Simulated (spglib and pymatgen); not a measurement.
## TbAgSn₂ structure problem

TbAgSn$_{2}$: tetragonal, a = 4.6283 Å, b = 4.6283 Å, c = 4.3882 Å, α = 90.00°, β = 90.00°, γ = 90.00°.

Compute d for (211) and (1 -1 3) and their interplanar angle.

d(211) = 1.872 Å, d(1 -1 3) = 1.335 Å, angle between normals 59.6°; both lie in the zone [4 -5 -3].

Compute d for (001) and (332) and their interplanar angle.

d(001) = 4.388 Å, d(332) = 0.977 Å, angle between normals 63.6°; both lie in the zone [-1 1 0].

Give the spacings of the planes (3 -1 1) and (122) and the angle between them.

d(3 -1 1) = 1.388 Å, d(122) = 1.506 Å, angle between normals 71.7°; both lie in the zone [-4 -5 7].

The structure is the DFT-relaxed one (GGA, GGA+U or r2SCAN) of Materials Project entry mp-1217615. Analysis: spglib and pymatgen, 0.01 Å.
